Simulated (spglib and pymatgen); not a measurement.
```cif
data_N4Nd12Se12
_chemical_formula_sum 'Nd12 Se12 N4'
_space_group_name_H-M_alt 'Pnma'
_space_group_IT_number 62
_space_group_name_Hall '-P 2ac 2n'
_cell_length_a 12.87253
_cell_length_b 4.12623
_cell_length_c 13.52120
_cell_angle_alpha 90.000
_cell_angle_beta 90.000
_cell_angle_gamma 90.000
loop_
_space_group_symop_operation_xyz
  'x, y, z'
  '-x, -y, -z'
  '-x+1/2, -y, z+1/2'
  'x+1/2, y, -z+1/2'
  'x+1/2, -y+1/2, -z+1/2'
  '-x+1/2, y+1/2, z+1/2'
  '-x, y+1/2, -z'
  'x, -y+1/2, z'
loop_
_atom_site_label
_atom_site_type_symbol
_atom_site_symmetry_multiplicity
_atom_site_Wyckoff_symbol
_atom_site_fract_x
_atom_site_fract_y
_atom_site_fract_z
_atom_site_occupancy
Nd1 Nd 4 c 0.20992 0.25000 0.36237 1
Nd2 Nd 4 c 0.07070 0.25000 0.13158 1
Nd3 Nd 4 c 0.04074 0.25000 0.65212 1
Se1 Se 4 c 0.22588 0.75000 0.19045 1
Se2 Se 4 c 0.09155 0.25000 0.89260 1
Se3 Se 4 c 0.13187 0.75000 0.49622 1
N1 N 4 c 0.04204 0.25000 0.29695 1
```

Compute the powder pattern for Cu Kα radiation (λ = 1.54184 Å).

Simulated powder pattern, Cu Kα, λ = 1.54184 Å (kinematic, ideal powder, no thermal factors, no anomalous dispersion; the 30 strongest lines at most, above 1 %, up to 2θ = 90°):

| 2θ (°) | I/Imax (%) | hkl |
|---|---|---|
| 15.25 | 13 | (201) |
| 24.57 | 42 | (302) |
| 25.65 | 49 | (210) |
| 26.23 | 37 | (112) |
| 26.37 | 60 | (004) |
| 28.51 | 18 | (401) |
| 28.90 | 13 | (212) |
| 30.17 | 60 | (113) |
| 30.77 | 19 | (402) |
| 30.78 | 67 | (311) |
| 32.54 | 13 | (213) |
| 32.90 | 65 | (312) |
| 33.87 | 16 | (105) |
| 35.37 | 30 | (410) |
| 35.50 | 12 | (501) |
| 36.19 | 16 | (313) |
| 37.11 | 100 | (214) |
| 37.38 | 16 | (502) |
| 40.01 | 14 | (006) |
| 40.35 | 18 | (503) |
| 42.36 | 11 | (215) |
| 43.88 | 52 | (020) |
| 45.46 | 17 | (306) |
| 47.78 | 22 | (610) |
| 48.84 | 11 | (505) |
| 50.94 | 12 | (322) |
| 51.92 | 19 | (024) |
| 65.03 | 11 | (326) |
| 71.15 | 15 | (912) |
| 76.18 | 12 | (234) |

Coordinates from mp-1209975 of the Materials Project (computed, not measured). (spglib and pymatgen; tolerance 0.01 Å.)
